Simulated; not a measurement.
# Elastic response of SrTiO3/SrZrO3 superlattice along [001] (80 atoms)

How stiff is SrTiO3/SrZrO3 superlattice along [001] (80 atoms), and how do its levels respond to strain?

Main program and level: unnamed code; Kohn-Sham DFT, PBE, PAW (set soft_1), plane waves.

**1. Starting point**

The cell holds 80 atoms: 16 Sr, 4 Ti, 48 O and 12 Zr. Cell: a = 8.200 Å, b = 8.200 Å, c = 16.075 Å, α = 90.0°, β = 90.0°, γ = 90.0°. It derives from SrTiO3 and SrZrO3. Cubic perovskite lattice with in-plane constant 4.1 Å; 1 period of SrTiO3 and 3 of SrZrO3 along [001], 2 x 2 in-plane cells; the two parts stretched along z by 0.9207 and 1.0; every coordinate displaced by a Gaussian of 0.03 Å. Regions: SrTiO3, 20 atoms (4 Sr, 4 Ti and 12 O); SrZrO3, 60 atoms (12 Sr, 12 Zr and 36 O).

What the set-up can't give: Sampling is at Γ alone.

**2. Single point at the start**

The forces at the start show how far the geometry lies from a minimum of this functional.

input.yaml

```yaml
crystal:
  lattice:
    - [8.2, 0.0, 0.0]
    - [0.0, 8.2, 0.0]
    - [0.0, 0.0, 16.07487]
  atoms:
    - { symbol: Sr, position: [0.99862, 0.9985, 0.00034] }
    - { symbol: Ti, position: [0.25622, 0.24844, 0.12148] }
    - { symbol: O, position: [0.24853, 0.25331, 0.99918] }
    - { symbol: O, position: [0.00255, 0.25156, 0.11836] }
    - { symbol: O, position: [0.25126, 0.00257, 0.11719] }
    - { symbol: Sr, position: [0.99678, 0.00982, 0.23613] }
    - { symbol: Zr, position: [0.24794, 0.24836, 0.36179] }
    - { symbol: O, position: [0.25246, 0.25274, 0.2377] }
    - { symbol: O, position: [0.99672, 0.25398, 0.36343] }
    - { symbol: O, position: [0.25176, 0.99968, 0.36274] }
    - { symbol: Sr, position: [0.00417, 0.99556, 0.48862] }
    - { symbol: Zr, position: [0.24508, 0.25474, 0.61947] }
    - { symbol: O, position: [0.25792, 0.25191, 0.48978] }
    - { symbol: O, position: [0.99998, 0.25127, 0.61769] }
    - { symbol: O, position: [0.2523, 0.0044, 0.61649] }
    - { symbol: Sr, position: [0.00102, 0.00793, 0.74483] }
    - { symbol: Zr, position: [0.25312, 0.25321, 0.87346] }
    - { symbol: O, position: [0.25125, 0.25112, 0.74775] }
    - { symbol: O, position: [0.99623, 0.24343, 0.87162] }
    - { symbol: O, position: [0.24532, 0.99434, 0.87191] }
    - { symbol: Sr, position: [0.00417, 0.50115, 0.99896] }
    - { symbol: Ti, position: [0.24831, 0.7492, 0.12026] }
    - { symbol: O, position: [0.25404, 0.75248, 0.99992] }
    - { symbol: O, position: [0.99843, 0.7479, 0.11839] }
    - { symbol: O, position: [0.25539, 0.49532, 0.11831] }
    - { symbol: Sr, position: [0.99224, 0.49482, 0.23455] }
    - { symbol: Zr, position: [0.25004, 0.74246, 0.36289] }
    - { symbol: O, position: [0.24821, 0.75174, 0.23407] }
    - { symbol: O, position: [0.00391, 0.74814, 0.35954] }
    - { symbol: O, position: [0.24547, 0.50468, 0.35977] }
    - { symbol: Sr, position: [0.00109, 0.49577, 0.49315] }
    - { symbol: Zr, position: [0.25311, 0.75237, 0.61561] }
    - { symbol: O, position: [0.25051, 0.74556, 0.48883] }
    - { symbol: O, position: [0.00079, 0.74638, 0.61861] }
    - { symbol: O, position: [0.24878, 0.49664, 0.61807] }
    - { symbol: Sr, position: [0.99603, 0.49755, 0.74603] }
    - { symbol: Zr, position: [0.24453, 0.75307, 0.87214] }
    - { symbol: O, position: [0.25597, 0.75103, 0.74568] }
    - { symbol: O, position: [0.99895, 0.74901, 0.87123] }
    - { symbol: O, position: [0.25109, 0.498, 0.87182] }
    - { symbol: Sr, position: [0.49134, 0.00088, 0.99704] }
    - { symbol: Ti, position: [0.75103, 0.25861, 0.11788] }
    - { symbol: O, position: [0.74576, 0.24418, 0.99994] }
    - { symbol: O, position: [0.49967, 0.25342, 0.11526] }
    - { symbol: O, position: [0.75223, 0.99131, 0.1166] }
    - { symbol: Sr, position: [0.50615, 0.99881, 0.23296] }
    - { symbol: Zr, position: [0.74779, 0.24844, 0.36182] }
    - { symbol: O, position: [0.75383, 0.24553, 0.23589] }
    - { symbol: O, position: [0.49445, 0.24848, 0.36171] }
    - { symbol: O, position: [0.74821, 0.00177, 0.35901] }
    - { symbol: Sr, position: [0.49512, 0.99797, 0.48615] }
    - { symbol: Zr, position: [0.75225, 0.24842, 0.61787] }
    - { symbol: O, position: [0.74514, 0.253, 0.48829] }
    - { symbol: O, position: [0.50033, 0.24998, 0.61696] }
    - { symbol: O, position: [0.7441, 0.99596, 0.61732] }
    - { symbol: Sr, position: [0.49702, 0.0009, 0.74501] }
    - { symbol: Zr, position: [0.75081, 0.2572, 0.87253] }
    - { symbol: O, position: [0.75189, 0.25425, 0.74268] }
    - { symbol: O, position: [0.49645, 0.25392, 0.87287] }
    - { symbol: O, position: [0.74894, 0.00143, 0.8723] }
    - { symbol: Sr, position: [0.50258, 0.50422, 0.99969] }
    - { symbol: Ti, position: [0.74718, 0.74543, 0.11749] }
    - { symbol: O, position: [0.75201, 0.7554, 0.00052] }
    - { symbol: O, position: [0.49866, 0.75189, 0.11739] }
    - { symbol: O, position: [0.74635, 0.50294, 0.11426] }
    - { symbol: Sr, position: [0.4953, 0.4984, 0.23499] }
    - { symbol: Zr, position: [0.74917, 0.75265, 0.36232] }
    - { symbol: O, position: [0.74976, 0.75199, 0.23286] }
    - { symbol: O, position: [0.50473, 0.74851, 0.36023] }
    - { symbol: O, position: [0.74704, 0.50292, 0.36455] }
    - { symbol: Sr, position: [0.50204, 0.49728, 0.48959] }
    - { symbol: Zr, position: [0.75499, 0.75354, 0.61821] }
    - { symbol: O, position: [0.75314, 0.75107, 0.48803] }
    - { symbol: O, position: [0.49342, 0.75288, 0.61668] }
    - { symbol: O, position: [0.74744, 0.49931, 0.61882] }
    - { symbol: Sr, position: [0.50032, 0.4979, 0.74611] }
    - { symbol: Zr, position: [0.75071, 0.74924, 0.87076] }
    - { symbol: O, position: [0.74173, 0.75272, 0.7458] }
    - { symbol: O, position: [0.50338, 0.7555, 0.87455] }
    - { symbol: O, position: [0.74666, 0.50349, 0.87311] }
kpoints:
  mp_grid: { grid: [1, 1, 1] }
hamiltonian:
  xc: pbe
  pseudopotentials: { kind: paw, paw: { folder: soft_1 } }
scf:
  occupations: { method: fermi_dirac, width: 0.05 }
output:
  forces: true
```

On the command line:

```
> dft run input.yaml --threads 4 --pin off --max-ram 8192MiB --backend cpu --events-out ev --progress --plain --runs-dir out
```

Numbers of over 12 decimals in the logs are rounded to 6 here.

The log of the run:

```text
[...]
Pseudopotentials: kind: paw
Pseudopotential: Sr, paw, valence charge 10, recommended cutoff 420 eV (normal), soft_1/Sr.paw
Pseudopotential: Ti, paw, valence charge 12, recommended cutoff 420 eV (normal), soft_1/Ti.paw
Pseudopotential: O, paw, valence charge 6, recommended cutoff 420 eV (normal), soft_1/O.paw
Pseudopotential: Zr, paw, valence charge 12, recommended cutoff 420 eV (normal), soft_1/Zr.paw
[...]
Crystal: 80 atoms, lattice volume = 1080.874 Å³
Basis set: ecut = 420 eV, 21165 PW (Γ), exchange–correlation on 120×120×216 points (8 copies of the dense FFT grid, shifted against one another)
Bands: 400, of which v1, the nominal top of the filled ones, is band 320 counted from 1 (319 counted from 0)
Symmetry: 1 space group operations
Space group: P1 (ITA 1), of the structure as read, at distance tolerance 1.0e-4 Å
k-points: 1
[...]
Initial density: superposition of atomic densities (chi_scale 0.1, normalization cell, long waves kept (reshape's long-wave potential 0.91 eV rms))
Initial wavefunctions: pseudopotential atomic-orbital guess
[...]
SCF iter   1: F=—  HF=-144284.043546 eV  |F-HF|=—  |Δ(HF+E_count)|=         —  Δρ=5.38e-2  dr2=3.78e1  ethr=3.10e-3  ⟨swp⟩=8.0  Hψ=1949  notcnv=0  defer=56
preconditioner: auto → Resta (q_TF=auto, 2.500 Å⁻¹)  ε∞=4.6  [insulator: Δε(μ)=0.293 eV  Ē_g=13.042 eV  σ=0.050 eV  W_gap=0.90  n_scr=296 (ndim 8)  ℏωp=24.7 eV  f_vac=0.000  D(μ)=3.86/eV (n_scr^D=8)  ε∞_Penn≈4.6]
SCF iter   2: F=—  HF=-144280.874833 eV  |F-HF|=—  |Δ(HF+E_count)|=    3.17e0  Δρ=2.92e-2  dr2=1.38e1  ethr=3.10e-3  ⟨swp⟩=3.0  Hψ=476  notcnv=0  defer=68
SCF iter   3: F=—  HF=-144279.661286 eV  |F-HF|=—  |Δ(HF+E_count)|=    1.21e0  Δρ=7.40e-3  dr2=1.17e0  ethr=2.15e-3  ⟨swp⟩=4.0  Hψ=1122  notcnv=0  defer=69
SCF iter   4: F=—  HF=-144279.583466 eV  |F-HF|=—  |Δ(HF+E_count)|=   7.78e-2  Δρ=3.05e-3  dr2=1.68e-1  ethr=1.83e-4  ⟨swp⟩=3.0  Hψ=585  notcnv=0  defer=72
SCF iter   5: F=—  HF=-144279.560317 eV  |F-HF|=—  |Δ(HF+E_count)|=   2.31e-2  Δρ=8.26e-4  dr2=6.11e-3  ethr=2.63e-5  ⟨swp⟩=3.0  Hψ=575  notcnv=0  defer=43
automatic band count: iteration 5 solves 371 bands in place of 400: the levels show a gap, and the empty bands left out lie too high to hold charge; the band table lists the bands solved (type scf.n_extra_bands for more)
SCF iter   6: F=—  HF=-144279.560853 eV  |F-HF|=—  |Δ(HF+E_count)|=   5.36e-4  Δρ=3.38e-4  dr2=1.35e-3  ethr=9.54e-7  ⟨swp⟩=2.0  Hψ=721  notcnv=0  defer=44
SCF iter   7: F=—  HF=-144279.560702 eV  |F-HF|=—  |Δ(HF+E_count)|=   1.50e-4  Δρ=1.22e-4  dr2=1.62e-4  ethr=2.10e-7  ⟨swp⟩=2.0  Hψ=563  notcnv=0  defer=44
SCF iter   8: F=—  HF=-144279.560631 eV  |F-HF|=—  |Δ(HF+E_count)|=   7.18e-5  Δρ=2.28e-5  dr2=6.91e-6  ethr=2.54e-8  ⟨swp⟩=2.0  Hψ=538  notcnv=0  defer=44
SCF iter   9: F=—  HF=-144279.563855 eV  |F-HF|=—  |Δ(HF+E_count)|=   3.22e-3  Δρ=1.88e-5  dr2=1.57e-6  ethr=1.08e-9  ⟨swp⟩=3.0  Hψ=781  notcnv=0  defer=44
SCF iter  10: F=—  HF=-144279.563856 eV  |F-HF|=—  |Δ(HF+E_count)|=   7.40e-7  Δρ=4.85e-6  dr2=1.53e-7  ethr=2.45e-10  ⟨swp⟩=2.0  Hψ=555  notcnv=0  defer=44
SCF iter  11: F=-144279.563856 eV  HF=-144279.563856 eV  |F-HF|=1.74e-8  |Δ(HF+E_count)|=   3.33e-8  Δρ=2.13e-6  dr2=3.01e-8  ethr=1.56e-11  ⟨swp⟩=5.0  Hψ=1319  notcnv=0
SCF 1 converged in 11 iterations: F = -144279.563856 eV  dr2 = 3.01e-8
[...]
SCF converged after 11 iterations
Free energy (F): -144279.563856 eV
Harris-Foulkes:  -144279.563856 eV  (|F-HF|=1.74e-8)
Internal energy: -144279.563855 eV  (E = F + TS)
E sigma→0 (E₀):  -144279.563856 eV
Entropy (-TS):   -0.000000 eV (-0.000 meV/atom)
Fermi energy:    10.483115 eV
--- Per-component energies (eV) ---
[...]
Σ components = -144279.563856   (vs F -144279.563856, Δ=0.00e0)
--- Forces (eV/Å), atoms counted from 1 ---
  atom   1  Sr    -0.25159944     0.03458229     0.27748425
  atom   2  Ti    -0.07924174     0.08739076    -1.28409267
  atom   3  O     -0.08852942    -0.13351985     0.76911424
  atom   4  O     -0.72985785     0.14737298     0.08124514
[...]
atom  80  O      0.00465945    -0.70284808    -0.00892660
  max |Σ_I F_I| component: 4.03e-5 eV/Å
```

Run time: 9 s. Hardware: 4 threads of Intel Xeon Platinum 8375C at 2.90GHz (Ice Lake), shared host; peak memory 1.6 GiB; 33 s of CPU time.

Reading the cycles: dr2 is the Hartree energy of the density residual (eV), the measure of convergence; HF is the Harris–Foulkes estimate of the energy, which meets the free energy F at convergence.

The r.m.s. force at the start is 0.47 eV/Å.

**3. Cell and atoms relaxed**

The cell is relaxed with the atoms, since the starting lattice needn't suit this functional.

input.yaml

```yaml
crystal:
  lattice:
    - [8.2, 0.0, 0.0]
    - [0.0, 8.2, 0.0]
    - [0.0, 0.0, 16.07487]
  atoms:
    [... the 80 atom lines of step 2 ...]
kpoints:
  mp_grid: { grid: [1, 1, 1] }
hamiltonian:
  xc: pbe
  pseudopotentials: { kind: paw, paw: { folder: soft_1 } }
scf:
  occupations: { method: fermi_dirac, width: 0.05 }
output:
  forces: true
relax:
  f_tol: 0.05
  max_steps: 150
  cell: {}
```

The log of the run:

```text
[...]
Crystal: 80 atoms, lattice volume = 1080.874 Å³
Basis set: ecut = 420 eV, 21165 PW (Γ), exchange–correlation on 120×120×216 points (8 copies of the dense FFT grid, shifted against one another)
Bands: 400, of which v1, the nominal top of the filled ones, is band 320 counted from 1 (319 counted from 0)
Symmetry: 1 space group operations
[...]
k-points: 1
[...]
SCF iter   1: F=—  HF=-144284.043551 eV  |F-HF|=—  |Δ(HF+E_count)|=         —  Δρ=5.38e-2  dr2=3.78e1  ethr=3.10e-3  ⟨swp⟩=8.0  Hψ=1949  notcnv=0  defer=56
[...]
SCF iter  10: F=—  HF=-144279.563856 eV  |F-HF|=—  |Δ(HF+E_count)|=   7.37e-7  Δρ=4.87e-6  dr2=1.50e-7  ethr=2.43e-10  ⟨swp⟩=2.0  Hψ=555  notcnv=0  defer=73
SCF iter  11: F=-144279.563856 eV  HF=-144279.563856 eV  |F-HF|=1.68e-8  |Δ(HF+E_count)|=   3.57e-8  Δρ=2.11e-6  dr2=2.93e-8  ethr=1.56e-11  ⟨swp⟩=5.0  Hψ=1349  notcnv=0
SCF 1 converged in 11 iterations: F = -144279.563856 eV  dr2 = 2.93e-8
[...]
relax step   1: F+E_penalty+E_count = -144279.56385569 eV  Δ(F+E_penalty+E_count) = +0.000e0 eV  max|allowed force component| = 1.607e0 eV/Å  Δτ_max = 0.0000 Å  P = +7.082 GPa  Ω = 1080.874 Å³  (11 SCF iters, dr2 threshold 1.00e-7 eV, accepted)
[... from here on, the SCF cycles and remarks between the steps are left out ...]
relax step   2: F+E_penalty+E_count = -144281.16886892 eV  Δ(F+E_penalty+E_count) = -1.605e0 eV  max|allowed force component| = 9.688e-1 eV/Å  Δτ_max = 0.1949 Å  P = -1.231 GPa  Ω = 1134.340 Å³  energy of the carried Pulay correction = -9.159e-2 eV  (7 SCF iters, dr2 threshold 8.00e-6 eV, accepted)
relax step   3: F+E_penalty+E_count = -144282.23978737 eV  Δ(F+E_penalty+E_count) = -1.071e0 eV  max|allowed force component| = 1.208e0 eV/Å  Δτ_max = 0.2000 Å  P = -0.551 GPa  Ω = 1124.419 Å³  energy of the carried Pulay correction = -7.493e-2 eV  (7 SCF iters, dr2 threshold 8.00e-6 eV, accepted)
relax step   4: F+E_penalty+E_count = -144282.81396575 eV  Δ(F+E_penalty+E_count) = -5.742e-1 eV  max|allowed force component| = 1.510e0 eV/Å  Δτ_max = 0.1943 Å  P = -0.281 GPa  Ω = 1117.148 Å³  energy of the carried Pulay correction = -6.262e-2 eV  (6 SCF iters, dr2 threshold 8.00e-6 eV, accepted)
relax step   5: F+E_penalty+E_count = -144283.58620975 eV  Δ(F+E_penalty+E_count) = -7.722e-1 eV  max|allowed force component| = 1.223e0 eV/Å  Δτ_max = 0.0998 Å  P = +0.210 GPa  Ω = 1112.557 Å³  energy of the carried Pulay correction = -5.481e-2 eV  (6 SCF iters, dr2 threshold 8.00e-6 eV, accepted)
relax step   6: F+E_penalty+E_count = -144284.96580186 eV  Δ(F+E_penalty+E_count) = -1.380e0 eV  max|allowed force component| = 8.744e-1 eV/Å  Δτ_max = 0.2000 Å  P = +0.331 GPa  Ω = 1108.908 Å³  energy of the carried Pulay correction = -4.858e-2 eV  (6 SCF iters, dr2 threshold 8.00e-6 eV, accepted)
relax step   7: F+E_penalty+E_count = -144285.94968116 eV  Δ(F+E_penalty+E_count) = -9.839e-1 eV  max|allowed force component| = 9.482e-1 eV/Å  Δτ_max = 0.1950 Å  P = +0.284 GPa  Ω = 1108.007 Å³  energy of the carried Pulay correction = -4.704e-2 eV  (6 SCF iters, dr2 threshold 8.00e-6 eV, accepted)
relax step   8: F+E_penalty+E_count = -144286.88862924 eV  Δ(F+E_penalty+E_count) = -9.389e-1 eV  max|allowed force component| = 4.310e-1 eV/Å  Δτ_max = 0.2000 Å  P = +0.130 GPa  Ω = 1112.444 Å³  energy of the carried Pulay correction = -5.462e-2 eV  (7 SCF iters, dr2 threshold 8.00e-6 eV, accepted)
relax step   9: F+E_penalty+E_count = -144287.24142443 eV  Δ(F+E_penalty+E_count) = -3.528e-1 eV  max|allowed force component| = 2.979e-1 eV/Å  Δτ_max = 0.2000 Å  P = +0.094 GPa  Ω = 1113.286 Å³  energy of the carried Pulay correction = -5.606e-2 eV  (6 SCF iters, dr2 threshold 8.00e-6 eV, accepted)
relax step  10: F+E_penalty+E_count = -144287.47528805 eV  Δ(F+E_penalty+E_count) = -2.339e-1 eV  max|allowed force component| = 2.592e-1 eV/Å  Δτ_max = 0.1952 Å  P = -0.159 GPa  Ω = 1114.481 Å³  energy of the carried Pulay correction = -5.809e-2 eV  (6 SCF iters, dr2 threshold 5.55e-6 eV, accepted)
relax step  11: F+E_penalty+E_count = -144287.69984735 eV  Δ(F+E_penalty+E_count) = -2.246e-1 eV  max|allowed force component| = 3.326e-1 eV/Å  Δτ_max = 0.2000 Å  P = -0.059 GPa  Ω = 1113.144 Å³  energy of the carried Pulay correction = -5.581e-2 eV  (6 SCF iters, dr2 threshold 4.20e-6 eV, accepted)
relax step  12: F+E_penalty+E_count = -144287.78513140 eV  Δ(F+E_penalty+E_count) = -8.528e-2 eV  max|allowed force component| = 5.036e-1 eV/Å  Δτ_max = 0.1982 Å  P = +0.100 GPa  Ω = 1111.594 Å³  energy of the carried Pulay correction = -5.317e-2 eV  (6 SCF iters, dr2 threshold 6.92e-6 eV, accepted)
relax step  13: F+E_penalty+E_count = -144288.04427859 eV  Δ(F+E_penalty+E_count) = -2.591e-1 eV  max|allowed force component| = 2.341e-1 eV/Å  Δτ_max = 0.2000 Å  P = +0.017 GPa  Ω = 1111.609 Å³  energy of the carried Pulay correction = -5.319e-2 eV  (6 SCF iters, dr2 threshold 8.00e-6 eV, accepted)
relax step  14: F+E_penalty+E_count = -144288.18874836 eV  Δ(F+E_penalty+E_count) = -1.445e-1 eV  max|allowed force component| = 3.263e-1 eV/Å  Δτ_max = 0.2000 Å  P = +0.092 GPa  Ω = 1112.780 Å³  energy of the carried Pulay correction = -5.519e-2 eV  (6 SCF iters, dr2 threshold 3.42e-6 eV, accepted)
relax step  15: F+E_penalty+E_count = -144288.20413454 eV  Δ(F+E_penalty+E_count) = -1.539e-2 eV  max|allowed force component| = 3.813e-1 eV/Å  Δτ_max = 0.1927 Å  P = -0.155 GPa  Ω = 1115.962 Å³  energy of the carried Pulay correction = -6.061e-2 eV  (6 SCF iters, dr2 threshold 6.66e-6 eV, accepted)
relax step  16: F+E_penalty+E_count = -144288.46956918 eV  Δ(F+E_penalty+E_count) = -2.654e-1 eV  max|allowed force component| = 1.855e-1 eV/Å  Δτ_max = 0.2000 Å  P = +0.006 GPa  Ω = 1116.342 Å³  energy of the carried Pulay correction = -6.125e-2 eV  (6 SCF iters, dr2 threshold 8.00e-6 eV, accepted)
relax step  17: F+E_penalty+E_count = -144288.48810514 eV  Δ(F+E_penalty+E_count) = -1.854e-2 eV  max|allowed force component| = 1.173e-1 eV/Å  Δτ_max = 0.0878 Å  P = +0.114 GPa  Ω = 1114.381 Å³  energy of the carried Pulay correction = -5.792e-2 eV  (6 SCF iters, dr2 threshold 2.15e-6 eV, accepted)
relax step  18: F+E_penalty+E_count = -144288.48980808 eV  Δ(F+E_penalty+E_count) = -1.703e-3 eV  max|allowed force component| = 1.008e-1 eV/Å  Δτ_max = 0.0257 Å  P = -0.075 GPa  Ω = 1116.167 Å³  energy of the carried Pulay correction = -6.096e-2 eV  (6 SCF iters, dr2 threshold 8.60e-7 eV, accepted)
relax step  19: F+E_penalty+E_count = -144288.48982921 eV  Δ(F+E_penalty+E_count) = -2.114e-5 eV  max|allowed force component| = 1.006e-1 eV/Å  Δτ_max = 0.0000 Å  P = -0.075 GPa  Ω = 1116.162 Å³  energy of the carried Pulay correction = -6.095e-2 eV  (6 SCF iters, dr2 threshold 6.34e-7 eV, accepted)
relax step  20: F+E_penalty+E_count = -144288.48873336 eV  Δ(F+E_penalty+E_count) = +1.096e-3 eV  max|allowed force component| = 1.026e-1 eV/Å  Δτ_max = 0.0387 Å  P = -0.009 GPa  Ω = 1115.571 Å³  energy of the carried Pulay correction = -5.994e-2 eV  (6 SCF iters, dr2 threshold 6.33e-7 eV, rejected (line search))
relax step  21: F+E_penalty+E_count = -144288.49589257 eV  Δ(F+E_penalty+E_count) = -6.063e-3 eV  max|allowed force component| = 1.450e-2 eV/Å  Δτ_max = 0.0161 Å  P = +0.000 GPa  Ω = 1115.519 Å³  energy of the carried Pulay correction = -5.986e-2 eV  (8 SCF iters, accepted)
relax step  22: F+E_penalty+E_count = -144288.61667810 eV  Δ(F+E_penalty+E_count) = -1.208e-1 eV  max|allowed force component| = 1.690e-2 eV/Å  Δτ_max = 0.0000 Å  P = +0.201 GPa  Ω = 1115.519 Å³  stress off target by 4.24e-1 GPa  SCF on the basis re-selected at this cell (its energy is not comparable with the rows above)  (6 SCF iters)
relax step  23: F+E_penalty+E_count = -144288.61670115 eV  Δ(F+E_penalty+E_count) = -2.305e-5 eV  max|allowed force component| = 6.444e-2 eV/Å  Δτ_max = 0.0177 Å  P = -0.001 GPa  Ω = 1118.317 Å³  energy of the carried Pulay correction = -5.272e-3 eV  (6 SCF iters, dr2 threshold 4.50e-7 eV, accepted)
relax step  24: F+E_penalty+E_count = -144288.61817002 eV  Δ(F+E_penalty+E_count) = -1.469e-3 eV  max|allowed force component| = 4.834e-2 eV/Å  Δτ_max = 0.0084 Å  P = -0.018 GPa  Ω = 1118.499 Å³  energy of the carried Pulay correction = -5.605e-3 eV  (6 SCF iters, dr2 threshold 2.60e-7 eV, accepted)
relax step  25: F+E_penalty+E_count = -144288.62264555 eV  Δ(F+E_penalty+E_count) = -4.476e-3 eV  max|allowed force component| = 4.822e-2 eV/Å  Δτ_max = 0.0000 Å  P = -0.016 GPa  Ω = 1118.499 Å³  stress off target by 3.33e-2 GPa  SCF on the basis re-selected at this cell (its energy is not comparable with the rows above)  (6 SCF iters)
[...]
SCF converged after 6 iterations
Free energy (F): -144288.622646 eV
[...]
Internal energy: -144288.622646 eV  (E = F + TS)
E sigma→0 (E₀):  -144288.622646 eV
Fermi energy:    10.237239 eV
[...]
Σ components = -144288.622646   (vs F -144288.622646, Δ=0.00e0)
--- Forces (eV/Å), atoms counted from 1 ---
  atom   1  Sr     0.00364728    -0.00733978     0.00558972
  atom   2  Ti     0.01856217    -0.01909938    -0.00783192
  atom   3  O     -0.00476482     0.01437836    -0.02497368
  atom   4  O     -0.00006527     0.00140703    -0.00497850
[...]
atom  80  O     -0.00686008    -0.00727529    -0.02102929
  max |Σ_I F_I| component: 1.14e-5 eV/Å
--- Stress (GPa, compression-positive) ---
       -0.023961       0.008752      -0.006624
        0.008752      -0.024972      -0.008140
       -0.006624      -0.008140       0.001720
  P = ⅓ Tr σ = -0.0157 GPa (-0.157 kbar)
--- Relaxed structure (23 steps of the walk, 22 accepted, 2 SCFs on fresh bases) ---
  F+E_penalty+E_count = -144288.62264555 eV   max|allowed force component| = 4.822e-2 eV/Å   (the final SCF, on the basis selected at the relaxed cell)
  cell:  # Å, volume = 1118.4989 Å³
    - [8.129597, 0.00292694, 0.041209]
    - [0.00292694, 8.132014, 0.041543]
    - [0.080785, 0.081438, 16.919585]
  atoms:
    - { symbol: Sr, position: [1.009934, 1.016863, 0.013344] }
    - { symbol: Ti, position: [0.270314, 0.266810, 0.125868] }
    - { symbol: O, position: [0.220718, 0.272998, 0.996676] }
    - { symbol: O, position: [-0.00850199, 0.234246, 0.125995] }
[...]
- { symbol: O, position: [0.689064, 0.496097, 0.878699] }
```

Wall time 2.9 min (4 threads); peak memory 1.7 GiB; 10 min of CPU time.

The relaxation converged after 23 steps, with a largest force component of 0.048 eV/Å.

(Continued in part 2 of 3.)

[Logs are printed without paths, hosts, clocks, repeated set-up lines and the standing remarks that a program may print on its own settings, such as how far it seeks lower states.]

[Hosts, paths, dates, database ids (printed as entryN), source tags and the programs' standing remarks are cut or masked in the printed files.]
